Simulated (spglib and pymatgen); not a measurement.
CdGe(BiO₃)₂: a form to analyse

Space group Pbcn (No. 60); a = 10.586 Å, b = 10.351 Å, c = 5.709 Å, α = 90.00°, β = 90.00°, γ = 90.00°

| atom | site | symmetry | x | y | z |
|---|---|---|---|---|---|
| Cd | 4c | .2. | 0.0000 | 0.1139 | 0.7500 |
| Ge | 4c | .2. | 0.0000 | 0.3464 | 0.2500 |
| Bi | 8d | 1 | 0.2588 | 0.1074 | 0.2851 |
| O | 8d | 1 | 0.1218 | 0.4442 | 0.1250 |
| O | 8d | 1 | 0.0785 | 0.2504 | 0.4650 |
| O | 8d | 1 | 0.6466 | 0.4704 | 0.0135 |

Primitive lattice vectors (Å):
```
10.5861   0.0000   0.0000
 0.0000  10.3514   0.0000
 0.0000   0.0000   5.7090
```

Question: Give the reciprocal lattice vectors (with 2π) and the volume of the Brillouin zone.

Answer: rows in 1/Å:
```
0.5935  0.0000  0.0000
0.0000  0.6070  0.0000
0.0000  0.0000  1.1006
```

Zone volume 0.3965 Å⁻³.

Question: How many irreducible k-points remain of a Γ-centred 3×4×6 mesh, with time reversal?

Answer: 24 of 72.

Coordinates from mp-555027 of the Materials Project (computed, not measured). (spglib and pymatgen; tolerance 0.01 Å.)
